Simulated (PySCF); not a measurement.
Gas-phase reaction: 2 SF3 ⇌ SF4 + SF2

Energies from PySCF, thermal terms from the rigid-rotor harmonic-oscillator model, ideal gas at 1 bar. The comparison is the NASA 1993 polynomial table, which mixes measured and estimated data. After a fit of one offset per element over all species, the range-separated, M06-2X, PBE0/def2-QZVP and CCSD(T)/def2-TZVPP enthalpies, where run, lie to one side of the table for SF3 (+47 kJ/mol): a fault of the table's entry, another state or a shared error of the levels is possible; this was not checked at source. S°(298 K) at PBE0/def2-TZVP differs from the NASA 1993 table for SF3 (+10 J/mol/K), SF4 (-5 J/mol/K); whether the harmonic model or the table's entry is off was not settled. † marks an energy on the PBE0/def2-TZVP geometry and frequencies. MP2 freezes the core. Open shells (unrestricted): SF3 (multiplicity 2); the rest are closed-shell singlets. For this reaction the table lies outside the span of B3LYP, CCSD(T), M06-2X, MP2, PBE0, r2SCAN, ωB97M-V, ωB97X-V in their largest bases here; which side is off was not settled. MP2 isn't extrapolated to the basis-set limit; its ΔH°(298 K) is -170.7 kJ in def2-SVP and -176.1 kJ in def2-TZVPP. The harmonic model lacks anharmonicity and excited electronic states, which grow with temperature; levels with a mode under 35 cm⁻¹ are left out. The table's entry may be an old estimate for SF3, SF4, SF2 (not checked at source).

ΔH° and ΔS° at 298 K: table -54 kJ, -15 J/K; BLYP/def2-TZVP† -93 kJ, -41 J/K; M06-2X/def2-TZVP† -171 kJ, -41 J/K; MP2/def2-SVP† -171 kJ, -41 J/K.

Q: With the heat capacities included, give log10 K at 800, 1400, 1600, 2000, 2500 K for each.

A: 
```
T (K)  table  BLYP/def2-TZVP†  M06-2X/def2-TZVP†  MP2/def2-SVP†
-----  -----  ---------------  -----------------  -------------
800      2.7              3.9                8.9            8.9
1400     1.1              1.2                4.1            4.1
1600     0.9              0.7                3.3            3.3
2000     0.5              0.1                2.1            2.1
2500     0.2             -0.4                1.2            1.2
```
Ten kJ in ΔG° is worth 0.65 decades in K at 800 K and 0.21 at 2500 K. Holding ΔH° and ΔS° at their 298 K values would give 0.3 (table), -0.2 (BLYP/def2-TZVP†), 1.4 (M06-2X/def2-TZVP†) at 2500 K.
